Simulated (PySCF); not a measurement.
C2H3O2, charge +1, singlet, geometry from GFN2-xTB; MP2/cc-pVDZ (PySCF).

Here is a job for PySCF.
```python
from pyscf import gto, scf, mp

mol = gto.M(
    atom='''
C    -0.04396386    0.69544035    0.00935354
C    -0.06464198   -0.82995851   -0.02787455
O     0.95492356    1.40616129    0.09362745
H    -1.02152515    1.20407087   -0.04387263
O    -1.09460501   -1.41727701   -0.09392788
H     0.92972043   -1.30803517    0.01232143
H     1.86089146    0.99999905    0.14508080
''',
    basis='cc-pvdz',
    charge=1,
    verbose=5,
)

mf = scf.RHF(mol)
mf.kernel()

pt = mp.MP2(mf, frozen=4)
pt.kernel()
print('E(MP2) = %.10f' % pt.e_tot)
```

It wrote (shortened):

```
PySCF version 2.14.0

[INPUT] verbose = 5
[INPUT] max_memory = 4000
[INPUT] num. atoms = 7
[INPUT] num. electrons = 30
[INPUT] charge = 1
[INPUT] spin (= nelec alpha-beta = 2S) = 0
[INPUT] symmetry False subgroup None
[INPUT] Mole.unit = angstrom
[INPUT] Symbol           X                Y                Z      unit          X                Y                Z       unit  Magmom
[...]
[INPUT] ---------------- BASIS SET ----------------
[INPUT] l, kappa, [nprim/nctr], expnt,             c_1 c_2 ...
[INPUT] C
[...]
                                1000              0.005329 -0.001154
                                228               0.027077 -0.005725
                                64.71             0.101718 -0.023312
                                21.06             0.27474 -0.063955
                                7.495             0.448564 -0.149981
                                2.797             0.285074 -0.127262
                                0.5215            0.015204 0.544529
[...]
                                2.002             0.20948
                                0.5456            0.508557
[...]
[INPUT] O
[...]
                                1759              0.00547 -0.001263
                                400.8             0.027837 -0.006267
                                113.7             0.1048 -0.025716
                                37.03             0.283062 -0.070924
                                13.27             0.448719 -0.165411
                                5.025             0.270952 -0.116955
                                1.013             0.015458 0.557368
[...]
                                3.854             0.228913
                                1.046             0.508728
[...]
[INPUT] H
[...]
                                1.962             0.137977
                                0.4446            0.478148
[...]
nuclear repulsion = 110.051965933364
number of shells = 29
number of NR pGTOs = 125
number of NR cGTOs = 71
basis = cc-pvdz
ecp = {}

******** <class 'pyscf.scf.hf.RHF'> ********
method = RHF
initial guess = minao
damping factor = 0
level_shift factor = 0
DIIS = <class 'pyscf.scf.diis.CDIIS'>
diis_start_cycle = 1
diis_space = 8
diis_damp = 0
SCF conv_tol = 1e-09
SCF conv_tol_grad = None
SCF max_cycles = 50
direct_scf = True
direct_scf_tol = 1e-13
Set gradient conv threshold to 3.16228e-05
Initial guess from minao.
E1 = -526.9138880117938  E2 = 188.90083735298268  Ecoul = 216.75364858932258  Exc = -27.852811236339903
init E= -227.961084725447
cond(S) = 1018.0946007657503
[...]
  mo_energy =
[-20.81064888 -20.79105247 -11.32377827 -11.31546819  -1.82575982
  -1.72317687  -1.07701436  -0.90074647  -0.70083118  -0.65725072
  -0.589246    -0.56791631  -0.54718164  -0.47593103  -0.28921115
  -0.10143895   0.11024593   0.11661445   0.19007519   0.21936168
   0.31490293   0.39781443   0.42966997   0.65408432   0.66373648
   0.68035336   0.71452116   0.72240654   0.78284897   0.81417568
   0.86136169   0.88323177   0.9503982    1.07950758   1.11610163
   1.12913096   1.14745634   1.18366567   1.20332642   1.26731113
   1.2864123    1.41584603   1.41867793   1.61800316   1.63329779
   1.71197685   1.74612921   1.80980941   1.83462488   1.84417099
   1.91614014   1.9742758    2.05674272   2.06348698   2.1151597
   2.15073253   2.37963765   2.51233772   2.53762952   2.69633068
   2.85660835   2.9048753    3.03609255   3.08624494   3.28879381
   3.35243917   3.47810431   3.63066115   3.74406599   3.78160634
   4.0564162 ]
E1 = -517.9881654170053  E2 = 181.2776140992381  Ecoul = 208.84571300171967  Exc = -27.56809890248158
cycle= 1 E= -226.658585384403  delta_E=  1.3  |g|= 0.935  |ddm|= 2.46
[...]
  mo_energy =
[-20.99385241 -20.48645926 -12.02984031 -11.89971694  -1.91037462
  -1.63670973  -1.39608562  -1.2671739   -1.13426014  -1.0527898
  -1.00573913  -0.9259199   -0.77868463  -0.75777488  -0.60908932
  -0.34030639  -0.12300365  -0.10918282  -0.07292952  -0.03339503
[...]
  5.49364308e-01  5.90528019e-01  6.61861950e-01  6.89986318e-01
  7.64550831e-01  8.58729771e-01  8.61015250e-01  8.91604210e-01
  9.21788561e-01  9.82642413e-01  1.00211770e+00  1.08494460e+00
  1.12187352e+00  1.16795220e+00  1.18099220e+00  1.33859687e+00
  1.37287249e+00  1.45335723e+00  1.50371281e+00  1.56153735e+00
  1.57371044e+00  1.60229531e+00  1.69650385e+00  1.71155860e+00
  1.80357221e+00  1.81320418e+00  1.87512085e+00  1.95217308e+00
  2.11671276e+00  2.26888842e+00  2.29694926e+00  2.47625409e+00
  2.65278924e+00  2.78837316e+00  2.86240689e+00  2.88247254e+00
  3.06950414e+00  3.21688956e+00  3.25280247e+00  3.45005133e+00
  3.59739036e+00  3.63643036e+00  3.82335232e+00]
E1 = -519.6633909291035  E2 = 182.72369617552096  Ecoul = 210.30295189264547  Exc = -27.57925571712451
cycle= 10 E= -226.887728820218  delta_E= -7.3e-09  |g|= 3.54e-05  |ddm|= 0.000196
[...]
  mo_energy =
[-2.09624166e+01 -2.08409157e+01 -1.16781780e+01 -1.15953303e+01
 -1.80034890e+00 -1.66999734e+00 -1.26476234e+00 -1.15411448e+00
 -1.02606923e+00 -9.82086081e-01 -9.15887297e-01 -8.98563155e-01
 -8.53149323e-01 -7.74404279e-01 -6.91783439e-01 -2.20949073e-01
 -7.16832403e-02 -2.58686844e-02 -8.28830484e-04  2.88181048e-02
  1.35303902e-01  2.03415632e-01  2.18008407e-01  3.97777137e-01
  4.08459135e-01  4.33608854e-01  4.79722129e-01  4.81184710e-01
  5.49363146e-01  5.90522924e-01  6.61857775e-01  6.89977476e-01
  7.64548597e-01  8.58725130e-01  8.61011004e-01  8.91604200e-01
  9.21786812e-01  9.82640229e-01  1.00211510e+00  1.08494224e+00
  1.12187212e+00  1.16794668e+00  1.18099208e+00  1.33859638e+00
  1.37286846e+00  1.45335401e+00  1.50371071e+00  1.56153386e+00
  1.57370532e+00  1.60229210e+00  1.69649969e+00  1.71155442e+00
  1.80356780e+00  1.81320005e+00  1.87512054e+00  1.95216896e+00
  2.11671264e+00  2.26888622e+00  2.29694493e+00  2.47624889e+00
  2.65278553e+00  2.78836920e+00  2.86241007e+00  2.88246820e+00
  3.06950667e+00  3.21688430e+00  3.25280349e+00  3.45005176e+00
  3.59738752e+00  3.63642381e+00  3.82335444e+00]
E1 = -519.6634091744331  E2 = 182.72371442014986  Ecoul = 210.30297153412758  Exc = -27.579257113977718
cycle= 11 E= -226.887728820919  delta_E= -7.01e-10  |g|= 1.07e-05  |ddm|= 6.3e-05
[...]
  mo_energy =
[-2.09624145e+01 -2.08409169e+01 -1.16781797e+01 -1.15953216e+01
 -1.80034842e+00 -1.66999562e+00 -1.26476179e+00 -1.15411345e+00
 -1.02606875e+00 -9.82084879e-01 -9.15887587e-01 -8.98562640e-01
 -8.53148579e-01 -7.74402786e-01 -6.91782922e-01 -2.20948710e-01
 -7.16832575e-02 -2.58674097e-02 -8.29064646e-04  2.88184546e-02
  1.35304380e-01  2.03416738e-01  2.18008979e-01  3.97777689e-01
  4.08459556e-01  4.33609071e-01  4.79722523e-01  4.81186106e-01
  5.49362933e-01  5.90524023e-01  6.61858341e-01  6.89979425e-01
  7.64548642e-01  8.58726275e-01  8.61011758e-01  8.91604722e-01
  9.21787441e-01  9.82640228e-01  1.00211540e+00  1.08494233e+00
  1.12187227e+00  1.16794792e+00  1.18099263e+00  1.33859660e+00
  1.37286919e+00  1.45335443e+00  1.50371097e+00  1.56153415e+00
  1.57370593e+00  1.60229262e+00  1.69650031e+00  1.71155468e+00
  1.80356836e+00  1.81320087e+00  1.87512131e+00  1.95216961e+00
  2.11671297e+00  2.26888652e+00  2.29694507e+00  2.47624993e+00
  2.65278610e+00  2.78836929e+00  2.86241087e+00  2.88246868e+00
  3.06950742e+00  3.21688477e+00  3.25280409e+00  3.45005229e+00
  3.59738815e+00  3.63642466e+00  3.82335514e+00]
E1 = -519.663404173744  E2 = 182.7237094194042  Ecoul = 210.30296730990327  Exc = -27.579257890499065
Extra cycle  E= -226.887728820976  delta_E= -5.65e-11  |g|= 5.4e-06  |ddm|= 1.39e-05
converged SCF energy = -226.887728820976

******** <class 'pyscf.mp.mp2.RMP2'> ********
nocc = 11, nmo = 67
frozen orbitals 4
transform (ia|jb) incore
E(RMP2) = -227.494798254579  E_corr = -0.607069433603205
E(SCS-RMP2) = -227.480657269369  E_corr = -0.592928448393377
E_corr(same-spin) = -0.15640946761208
E_corr(oppo-spin) = -0.450659965991125
E(MP2) = -227.4947982546
```
